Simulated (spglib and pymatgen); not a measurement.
An unreduced description of a crystal follows.

```cif
data_B20Gd8
_chemical_formula_sum 'B20 Gd8'
_space_group_name_H-M_alt 'P 1'
_space_group_IT_number 1
_cell_length_a 10.13807
_cell_length_b 7.15654
_cell_length_c 7.14488
_cell_angle_alpha 90.000
_cell_angle_beta 81.210
_cell_angle_gamma 45.097
loop_
_space_group_symop_operation_xyz
  'x, y, z'
loop_
_atom_site_label
_atom_site_type_symbol
_atom_site_fract_x
_atom_site_fract_y
_atom_site_fract_z
_atom_site_occupancy
B1 B 0.84961 0.17341 0.96922 1
B2 B 0.58610 0.80795 0.97117 1
B3 B 0.93300 0.53827 0.96487 1
B4 B 0.22118 0.71304 0.15270 1
B5 B 0.29909 0.80652 0.96516 1
B6 B 0.66949 0.17281 0.96682 1
B7 B 0.79909 0.46062 0.96516 1
B8 B 0.43300 0.46105 0.96487 1
B9 B 0.08610 0.88517 0.97117 1
B10 B 0.72001 0.88560 0.97088 1
B11 B 0.22001 0.53970 0.97088 1
B12 B 0.29792 0.63318 0.78334 1
B13 B 0.33133 0.59379 0.54470 1
B14 B 0.16949 0.35353 0.96682 1
B15 B 0.72118 0.70992 0.15270 1
B16 B 0.18777 0.75243 0.39134 1
B17 B 0.83133 0.60887 0.54470 1
B18 B 0.79792 0.63630 0.78334 1
B19 B 0.68777 0.73735 0.39134 1
B20 B 0.34961 0.99269 0.96922 1
Gd1 Gd 0.38856 0.23560 0.23514 1
Gd2 Gd 0.50404 0.11322 0.70876 1
Gd3 Gd 0.51506 0.60220 0.22728 1
Gd4 Gd 0.63054 0.49362 0.70090 1
Gd5 Gd 0.01506 0.23300 0.22728 1
Gd6 Gd 0.88856 0.85260 0.23514 1
Gd7 Gd 0.00404 0.74402 0.70876 1
Gd8 Gd 0.13054 0.11062 0.70090 1
```

Task: What is the symmetry of this crystal? Give space group, standard cell and sites.

Result: Monoclinic, point group 2/m, Pearson symbol mP28; the primitive cell holds 28 atoms. Sites, in one of the equivalent choices of origin:

Space group P2₁/c (No. 14); a = 7.1449 Å, b = 7.1565 Å, c = 7.1808 Å, α = 90.00°, β = 102.46°, γ = 90.00°

```
atom  site  symmetry       x       y       z
----  ----  --------  ------  ------  ------
Gd      4e         1  0.2407  0.6846  0.2555
Gd      4e         1  0.2329  0.1915  0.1290
B       4e         1  0.6847  0.4984  0.0384
B       4e         1  0.9233  0.4925  0.0718
B       4e         1  0.4971  0.1730  0.4605
B       4e         1  0.5012  0.4096  0.4099
B       4e         1  0.5032  0.4614  0.1734
```

Coordinates from mp-28366 of the Materials Project (computed, not measured). (spglib and pymatgen; tolerance 0.01 Å.)
